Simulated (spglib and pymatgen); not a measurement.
This cell was written in a non-standard basis with a shifted origin.

```cif
data_Hf2S3Se3
_chemical_formula_sum 'Hf2 S3 Se3'
_space_group_name_H-M_alt 'P 1'
_space_group_IT_number 1
_cell_length_a 5.38649
_cell_length_b 10.25145
_cell_length_c 10.41337
_cell_angle_alpha 36.832
_cell_angle_beta 65.798
_cell_angle_gamma 96.258
loop_
_space_group_symop_operation_xyz
  'x, y, z'
loop_
_atom_site_label
_atom_site_type_symbol
_atom_site_fract_x
_atom_site_fract_y
_atom_site_fract_z
_atom_site_occupancy
Hf1 Hf 0.27372 0.56389 0.96796 1
Hf2 Hf 0.52662 0.06389 0.15466 1
S1 S 0.45332 0.06389 0.62896 1
S2 S 0.84432 0.06389 0.62606 1
S3 S 0.35232 0.56389 0.50166 1
Se1 Se 0.94462 0.06389 0.25656 1
Se2 Se 0.95642 0.56389 0.47716 1
Se3 Se 0.85532 0.56389 0.86666 1
```

Task: Find the space group, the conventional cell and the occupied Wyckoff positions.

Result: Monoclinic, point group m, Pearson symbol mP8; the primitive cell holds 8 atoms. Sites, in one of the equivalent choices of origin:

Space group Pm (No. 6); a = 5.386 Å, b = 3.692 Å, c = 9.564 Å, α = 90.00°, β = 96.71°, γ = 90.00°

| atom | site | symmetry | x | y | z |
|---|---|---|---|---|---|
| Hf | 1b | m | 0.7205 | 0.5000 | 0.3447 |
| Hf | 1a | m | 0.2809 | 0.0000 | 0.6580 |
| Se | 1a | m | 0.4728 | 0.0000 | 0.1672 |
| Se | 1b | m | 0.2404 | 0.5000 | 0.4466 |
| Se | 1a | m | 0.7612 | 0.0000 | 0.5567 |
| S | 1b | m | 0.1215 | 0.5000 | 0.8190 |
| S | 1a | m | 0.8932 | 0.0000 | 0.1917 |
| S | 1b | m | 0.5096 | 0.5000 | 0.8161 |

The structure is the DFT-relaxed one (GGA, GGA+U or r2SCAN) of Materials Project entry mp-1224418. By spglib and pymatgen, symprec 0.01 Å.
